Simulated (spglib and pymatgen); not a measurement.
# NaAuO$_{2}$: a form to analyse

Input:

```cif
data_AuNaO2
_chemical_formula_sum 'Na1 Au1 O2'
_space_group_name_H-M_alt 'P 1'
_space_group_IT_number 1
_cell_length_a 3.59552
_cell_length_b 3.59552
_cell_length_c 6.10023
_cell_angle_alpha 115.338
_cell_angle_beta 115.338
_cell_angle_gamma 49.701
loop_
_space_group_symop_operation_xyz
  'x, y, z'
loop_
_atom_site_label
_atom_site_type_symbol
_atom_site_fract_x
_atom_site_fract_y
_atom_site_fract_z
_atom_site_occupancy
Na1 Na 0.50000 0.50000 0.50000 1
Au1 Au 0.50000 0.50000 0.00000 1
O1 O 0.08956 0.08956 0.24821 1
O2 O 0.91044 0.91044 0.75179 1
```

### Question
Determine the space group and list the independent atoms.

### Answer
Monoclinic, point group 2/m, Pearson symbol mS8; the primitive cell holds 4 atoms. Sites, in one of the equivalent choices of origin:

Space group C2/m (No. 12); a = 6.525 Å, b = 3.022 Å, c = 6.100 Å, α = γ = 90.00°, β = 118.14°

```
atom  site  symmetry       x       y       z
----  ----  --------  ------  ------  ------
Na      2d       2/m  0.0000  0.5000  0.5000
Au      2b       2/m  0.0000  0.5000  0.0000
O       4i         m  0.0896  0.0000  0.2482
```

Coordinates from mp-997089 of the Materials Project (computed, not measured). (spglib and pymatgen; tolerance 0.01 Å.)
